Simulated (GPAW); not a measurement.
# Full monolayers on Al(110): dipole and work function

One adsorbate to each surface atom of Al(110). How do the overlayers move the work function, and does the slab's dipole account for it?

Set-up. GPAW 26.7.0, plane waves with PAW setups, PBE; 5 layers of Al at the tabulated lattice constant, the lower ones held, adsorbate and upper ones relaxed in a 1×1 cell of 11.598 Å², a dipole layer in the vacuum. The dipole counts positive along the outward normal of the covered face; e/ε0 = 180.95 V Å.

Results, with one row withheld:

```tsv
adsorbate	height (Å)	dipole (e Å)	bare face (eV)	covered face (eV)
Cl	2.13	−0.1281	4.04	6.04
Si	2.50	−0.0513	4.09	4.89
H	0.22	0.0001	4.18	4.17
C	−0.02	−0.0036	4.06	4.12
O	−0.48	0.0044	3.90	3.83
Mg	2.06	0.0240	4.00	3.63
Na	2.06	0.0757	4.03	2.85
OH	0.84	0.1204	4.28	2.40
Li	2.73	0.0395	4.05	?
```

**Question.** What is the work function of the face covered with Li?

Worked answer. A layer of dipoles p on area A makes a potential step of −e p/(ε0 A), so the covered face lies below the bare one by 180.95 × 0.0395 / 11.598 = 0.62 eV, which gives 4.05 − 0.62 = 3.43 eV; the run gives 3.43 eV. Over the whole set the covered face runs from 6.04 eV (Cl) to 2.40 eV (OH), while the bare lower face stays between 3.90 and 4.28 eV. Among the 8 single atoms the step follows the electronegativity loosely (r = 0.66); OH stands apart, since a molecule brings its own dipole. The agreement is built in: with a dipole layer the step equals the dipole term up to numerical noise, so it checks the arithmetic, not the physics. H, C and O ended level with or under the top metal atoms, where a charge makes little dipole along the normal.

Caveats: One starting site was tried for each adsorbate, and a full monolayer is often more than a real surface holds. 5 layers are thin, so the bare face feels the overlayer. No run was spin-polarised, so magnetic states weren't tested.

Wall times in the study that this comes from, which may hold more runs than are used here (GPAW, PBE, k-mesh 8×11), on shared hosts:

| run | formula | atoms | cutoff | hardware | runs | wall time |
| --- | --- | --- | --- | --- | --- | --- |
| relaxation | Al5HO; Al5Si | 6 to 7 | 400 eV to 500 eV | 1 thread of Arm Neoverse V1 | 2 | 3.6 to 23 min each |
| whole script | Al5HO; Al5Si | 6 to 7 | 400 eV to 500 eV | 1 thread of Arm Neoverse V1 | 2 | 64 s to 3.2 min each |
| relaxation | various | 6 | 400 eV to 500 eV | 1 thread of Arm Neoverse V2 | 6 | 5 to 21 min each |
| whole script | various | 6 | 400 eV to 500 eV | 1 thread of Arm Neoverse V2 | 6 | 67 s to 2.8 min each |
| relaxation | NaAl5 | 6 | 400 eV | 1 thread of Intel Xeon Platinum 8488C (Sapphire Rapids) | 1 | 7.7 min |
| whole script | NaAl5 | 6 | 400 eV | 1 thread of Intel Xeon Platinum 8488C (Sapphire Rapids) | 1 | 53 s |

[Logs are printed without paths, hosts, clocks, repeated set-up lines and the standing remarks that a program may print on its own settings, such as how far it seeks lower states.]
